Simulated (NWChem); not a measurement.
System meant: GeSiH5OCl; SMILES O[Si@H](Cl)[GeH3]

NWChem input:

```
start job
memory heap 200 mb stack 900 mb global 1100 mb
geometry units angstroms noautoz
  O     -1.925542     1.088323    -0.314390
  Si    -0.497341     0.707426     0.437569
  Cl     1.035788     1.956584    -0.212791
  Ge     0.199315    -1.516430    -0.050802
  H     -1.975747     0.945925    -1.264733
  H     -0.725155     0.975465     1.879243
  H     -0.835937    -2.540608     0.449904
  H      1.559537    -1.821647     0.597692
  H      0.335072    -1.674006    -1.577445
end
basis spherical
  O library def2-svp
  Si library def2-svp
  Cl library def2-svp
  Ge library def2-svp
  H library def2-svp
end
dft
  xc xpbe96 cpbe96
  iterations 4
  mulliken
end
task dft energy
```

End of the output:

```
    Atom       Charge   Shell Charges
 -----------   ------   -------------------------------------------------------
    1 O    8     8.19   1.97  0.88  0.60  2.71  2.01  0.01
    2 Si  14    13.69   2.00  1.93  0.69  0.35  5.81  1.25  1.11  0.54
    3 Cl  17    17.06   2.00  1.96  1.06  0.80  5.82  2.26  3.15  0.02
    4 Ge  32    31.94   2.00  2.00  1.94  0.80  0.36  5.99  5.83  1.50  1.36  7.77  2.04  0.36
    5 H    1     0.91   0.55  0.17  0.18
    6 H    1     1.08   0.65  0.41  0.03
    7 H    1     1.04   0.60  0.41  0.03
    8 H    1     1.04   0.60  0.41  0.03
    9 H    1     1.04   0.60  0.41  0.03

 center of mass
 --------------
 x =   0.05651775 y =  -0.10754691 z =  -0.00770652

 moments of inertia (a.u.)
 ------------------
        1311.876187265329          -0.000000000000           0.000000000000
          -0.000000000000         467.998863277779          -0.000000000000
           0.000000000000          -0.000000000000        1660.902215449976

     Multipole analysis of the density
     ---------------------------------

     L   x y z        total         alpha         beta         nuclear
     -   - - -        -----         -----         ----         -------
     0   0 0 0      0.000000    -38.000000    -38.000000     76.000000

     1   1 0 0     -0.164823     -0.082411     -0.082411      0.000000
     1   0 1 0     -0.371653     -0.185826     -0.185826     -0.000000
     1   0 0 1     -0.373022     -0.186511     -0.186511      0.000000

     2   2 0 0    -39.358330   -127.420147   -127.420147    215.481965
     2   1 1 0      0.006686      2.711175      2.711175     -5.415664
     2   1 0 1      2.059093     -0.073734     -0.073734      2.206561
     2   0 2 0    -40.211089   -322.878772   -322.878772    605.546455
     2   0 1 1     -0.896659     -0.915802     -0.915802      0.934945
     2   0 0 2    -35.576111    -39.979167    -39.979167     44.382222

 ------------------------------------------------------------------------
 dft energy failed                                                                                  0
 ------------------------------------------------------------------------
 ------------------------------------------------------------------------
  current input line :
    26: task dft energy
 ------------------------------------------------------------------------
 ------------------------------------------------------------------------
 This type of error is most commonly associated with calculations not reaching convergence criteria
 ------------------------------------------------------------------------
 For more information see the NWChem manual at https://nwchemgit.github.io

0:dft energy failed:Received an Error in Communication
```

### Question
What is wrong, and how is it mended?

### Answer
Convergence was not reached. Cause: the SCF was allowed too few iterations. This input runs:
```
start job
memory heap 200 mb stack 900 mb global 1100 mb
geometry units angstroms noautoz
  O     -1.925542     1.088323    -0.314390
  Si    -0.497341     0.707426     0.437569
  Cl     1.035788     1.956584    -0.212791
  Ge     0.199315    -1.516430    -0.050802
  H     -1.975747     0.945925    -1.264733
  H     -0.725155     0.975465     1.879243
  H     -0.835937    -2.540608     0.449904
  H      1.559537    -1.821647     0.597692
  H      0.335072    -1.674006    -1.577445
end
basis spherical
  * library def2-svp
end
dft
  xc xpbe96 cpbe96
  iterations 150
  mulliken
end
task dft energy
```
It converges to -2903.71103 Ha (PBE/def2-SVP).
